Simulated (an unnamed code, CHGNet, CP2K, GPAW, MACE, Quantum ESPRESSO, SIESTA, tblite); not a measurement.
**Forces in Σ5 (001) twist boundary in Ge (77 atoms), program by program**

Aim: forces, pressure of Σ5 (001) twist boundary in Ge (77 atoms) at one geometry, from other programs and methods, against plane-wave PBE.

Results are calculated, not measured.

### 1. The structure

The cell holds 77 atoms (77 Ge), with edges of 8.95, 8.95 and 22.56 Å. Recipe: diamond-structure Ge (a = 5.658 Å); two grains turned against each other by 36.87 deg about [001]; 1 x 1 coincidence cells, 2 lattice periods a grain, two boundaries a cell, upper grain shifted by [0.031, 0.71] of the boundary cell and opened by 0.2 Å, one atom of each pair nearer than 2.009 Å removed; minimised with a classical potential (one cell length free). Then every atom was moved at random, 0.02 Å r.m.s. a Cartesian component. The density is 5.14 g/cm³.

### 2. The reference input

Quantum ESPRESSO 7.5: Kohn-Sham DFT, PBE, SSSP efficiency 1.3.0 pseudopotentials, plane waves. Its input, pw.in:

```
&control
  calculation = 'scf'
  pseudo_dir = './pseudo'
  outdir = './tmp'
  disk_io = 'none'
  tprnfor = .true.
  tstress = .true.
/
&system
  ibrav = 0
  nat = 77
  ntyp = 1
  ecutwfc = 45
  ecutrho = 360
  nosym = .true.
  occupations = 'smearing'
  smearing = 'fd'
  degauss = 0.003675
/
&electrons
  conv_thr = 3.9e-07
  electron_maxstep = 100
  mixing_beta = 0.2
  mixing_mode = 'local-TF'
  diagonalization = 'david'
/
ATOMIC_SPECIES
Ge 72.630 Ge.upf
CELL_PARAMETERS angstrom
8.94608 0.00000 0.00000
0.00000 8.94608 0.00000
0.00000 0.00000 22.56460
ATOMIC_POSITIONS crystal
Ge 0.99609 0.98407 0.01230
Ge 0.19070 0.09108 0.07423
Ge 0.38016 0.19493 0.01400
Ge 0.59008 0.28977 0.07051
[... 71 atom lines left out ...]
Ge 0.83539 0.81846 0.94238
Ge 0.13021 0.39544 0.88269
K_POINTS gamma
```

```console
$ OMP_NUM_THREADS=1 mpirun -np 4 pw.x -in pw.in > output.txt
```

Elapsed: 6 min, on 4 MPI ranks of Arm Neoverse V2, shared host; peak memory 6 GiB.

It converged with an r.m.s. force component of 0.41 eV/Å and a pressure of 5.3 GPa.

### 3. What was run beside it

- CHGNet: machine-learned potential, published weights.
- CP2K 2026.2: Gaussian basis with GTH pseudopotentials and a plane-wave density; labels give functional, basis (MOLOPT sets; SR short-range, UZH the newer set with its own potentials), grid cutoff/relative cutoff and solver (OT: orbital transformation; TRS4, TC2, SIGN: linear-scaling purification with its sparsity filter), or its built-in tight binding.
- GPAW 26.7.0: PAW with atomic orbitals (LCAO), plane waves or a real-space grid of spacing h.
- MACE: machine-learned potential, published weights.
- SIESTA 5.4.2: numerical atomic orbitals, whose automatically made sets are far from complete, with PseudoDojo norm-conserving potentials that we converted to its format (checked against plane waves on the same files for H, C, O, Si, Ge and Ca alone); labels give functional, basis size, energy shift and mesh cutoff.
- tblite 0.8.0: extended tight binding, driven from Python.

All use the same cell and atoms, and the electronic-structure runs the same k-mesh.

### 4. Side by side

Differences are against the reference: forces as r.m.s. over components, share as that over the reference's r.m.s. force, slope as the fitted ratio of a run's forces to the reference's.

| run | Δ force, r.m.s. (meV/Å) | share (%) | slope | Δ pressure (GPa) | cores | CPU time | memory (GiB) |
| --- | --- | --- | --- | --- | --- | --- | --- |
| reference | - | - | - | - | 4 | 24 min | 6.0 |
| CHGNet 0.3.0 potential | 231 | 56.8 | 0.578 | -0.437 | - | - | - |
| CP2K PBE+D3, DZVP-UZH, 350/50 Ry, diagonalisation | 26.8 | 6.60 | 1.023 | -0.0405 | - | - | - |
| CP2K PBE, DZVP-MOLOPT (SR for Ge), 350/50 Ry, diagonalisation | 25.2 | 6.21 | 1.032 | 0.915 | - | - | - |
| CP2K PBE, DZVP-UZH, 122/50 Ry, diagonalisation (coarse) | 20.3 | 4.98 | 1.024 | 0.726 | - | - | - |
| CP2K PBE, DZVP-UZH, 175/50 Ry, diagonalisation (coarse) | 20.2 | 4.97 | 1.024 | 0.727 | - | - | - |
| CP2K PBE, DZVP-UZH, 350/30 Ry, diagonalisation (coarse) | 20.2 | 4.96 | 1.024 | 0.728 | - | - | - |
| CP2K PBE, DZVP-UZH, 350/50 Ry, diagonalisation | 20.2 | 4.97 | 1.024 | 0.727 | - | - | - |
| CP2K PBE, SZV-MOLOPT-SR, 350/50 Ry, diagonalisation (coarse) | 214 | 52.7 | 1.264 | -3.46 | - | - | - |
| CP2K PBE, TZVP-UZH, 350/50 Ry, diagonalisation | 22.2 | 5.46 | 1.029 | 0.573 | - | - | - |
| CP2K PBEsol, PBE potentials, DZVP-UZH, 350/50 Ry, diagonalisation | 28.1 | 6.91 | 1.036 | 0.0251 | - | - | - |
| CP2K revPBE, PBE potentials, DZVP-UZH, 350/50 Ry, diagonalisation | 18.4 | 4.53 | 1.017 | 1.01 | - | - | - |
| GPAW PBE, LCAO dzp, h 0.16 Å | 61.0 | 15.0 | 1.122 | - | - | - | - |
| GPAW PBE, LCAO dzp, h 0.2 Å | 60.8 | 14.9 | 1.121 | - | - | - | - |
| GPAW PBE, LCAO sz(dzp), h 0.2 Å (coarse) | 226 | 55.5 | 1.427 | - | - | - | - |
| GPAW RPBE, LCAO dzp, h 0.2 Å | 83.1 | 20.4 | 1.168 | - | - | - | - |
| MACE MP-0b2 small potential | 179 | 44.1 | 0.696 | -1.13 | - | - | - |
| MACE MPA-0 medium potential | 124 | 30.6 | 0.856 | -1.04 | - | - | - |
| SIESTA BLYP, PBE potentials, DZP, shift 0.01 Ry, mesh 300 Ry | 123 | 30.2 | 1.206 | 4.37 | - | - | - |
| SIESTA PBE, DZ, shift 0.01 Ry, mesh 300 Ry (coarse) | 113 | 27.7 | 1.194 | 0.458 | - | - | - |
| SIESTA PBE, DZP, shift 0.01 Ry, mesh 300 Ry | 111 | 27.2 | 1.190 | 1.51 | - | - | - |
| SIESTA PBE, DZP, shift 0.01 Ry, mesh 700 Ry | 111 | 27.2 | 1.190 | 1.45 | - | - | - |
| SIESTA PBE, SZP, shift 0.01 Ry, mesh 300 Ry (coarse) | 212 | 52.1 | 1.378 | 3.69 | - | - | - |
| tblite GFN1-xTB | 187 | 46.1 | 0.700 | 0.408 | - | - | - |
| tblite IPEA1-xTB | 331 | 81.3 | 1.010 | 11.8 | - | - | - |

Rows marked coarse were listed beforehand as settings not expected to be converged; some can still land near the reference.

Runs without a result: CP2K GFN1-xTB, diagonalisation (not converged).

CPU time is summed over cores on shared hosts, so it is rough.

### 5. What came out

Forces lie from 4.5 % (CP2K revPBE, PBE potentials, DZVP-UZH, 350/50 Ry, diagonalisation) to 81 % (tblite IPEA1-xTB) of the reference's r.m.s. force of 0.41 eV/Å away from it. The PBE runs in local orbitals, coarse settings apart, differ by 5.0 % (CP2K PBE, DZVP-UZH, 350/50 Ry, diagonalisation) to 27 % (SIESTA PBE, DZP, shift 0.01 Ry, mesh 700 Ry); basis, grid and potentials can all enter. Tight binding differs by 46 % (tblite GFN1-xTB) to 81 % (tblite IPEA1-xTB); it is another model, with fitted parameters of its own, and the xTB methods hold dispersion. Machine-learned potentials differ by 31 % (MACE MPA-0 medium potential) to 57 % (CHGNet 0.3.0 potential); they were trained on other programs' data. Among those trained on PBE data the slope goes as low as 0.58, with a correlation of 0.84, so directions differ as well as sizes.

Rows with another functional or a dispersion term differ by 4.5 % (CP2K revPBE, PBE potentials, DZVP-UZH, 350/50 Ry, diagonalisation) to 30 % (SIESTA BLYP, PBE potentials, DZP, shift 0.01 Ry, mesh 300 Ry), which mixes the change of model with differences of basis and potentials, some of them made for another functional. IPEA1-xTB was fitted to ionisation energies and electron affinities, not to forces or charges. Runs with settings chosen to be coarse differ by 5.0 % (CP2K PBE, DZVP-UZH, 350/30 Ry, diagonalisation) to 56 % (GPAW PBE, LCAO sz(dzp), h 0.2 Å), their programs' other errors included. GPAW PBE, LCAO sz(dzp), h 0.2 Å stiffens the forces by a factor of 1.43 while following their directions (correlation 0.971); the slopes of the 4 GPAW runs lie between 1.12 and 1.43. From CP2K PBE, DZVP-UZH, 122/50 Ry, diagonalisation to the finer CP2K PBE, DZVP-UZH, 350/50 Ry, diagonalisation the share goes from 4.98 to 4.97 %, so the grid isn't what parts these runs from the reference. From GPAW PBE, LCAO dzp, h 0.2 Å to the finer GPAW PBE, LCAO dzp, h 0.16 Å the share goes from 14.9 to 15.0 %, so the grid isn't what parts these runs from the reference. CP2K PBE, TZVP-UZH, 350/50 Ry, diagonalisation lies farther from the reference (5.5 %) than the smaller basis of CP2K PBE, DZVP-UZH, 350/30 Ry, diagonalisation (5.0 %). The nearest run uses another functional than the reference, so its closeness isn't agreement at one level. Pressures at PBE, coarse settings apart, lie +0.57 to +1.51 GPa from the reference's.

**Limits.** Periodic xTB results under one method name differ between programs and library versions. The potentials hold different valence shells: 1078 electrons in the reference, 308 in CP2K with TZVP-UZH and 308 in GPAW; this bears on differences. GPAW's setups keep the filled d shell of Ge in the core. The reference's pressure holds the uncorrected Pulay stress of its 45 Ry basis, so small pressure differences may be the reference's own error. Machine-learned potentials mimic data converged in k, so the reference's own k-point error enters their differences. The host structure and its lattice constant were typed by rule, without a check against the phase diagram. The electronic-structure runs sample only Γ, in a cell whose shortest periodic width is 9 Å, which is coarse for a cell with partly filled levels. The reference's pressure of 5.3 GPa reflects the volume that the recipe set, positions that aren't this level's minimum and the coarse k-sampling. Spin–orbit coupling is left out. Where levels are smeared, the DFT runs use Fermi–Dirac occupations at 580 K (0.05 eV), and energies are free energies. The atoms were displaced at random, and shares hang on the size of the forces that this gives. The reference's cutoffs and mesh weren't converged further here.

[Logs are printed without paths, hosts, clocks, repeated set-up lines and the standing remarks that a program may print on its own settings, such as how far it seeks lower states.]

[Hosts, paths, dates, database ids (printed as entryN), source tags and the programs' standing remarks are cut or masked in the printed files.]

[Cells were taken only where this reference lay near another plane-wave run.]
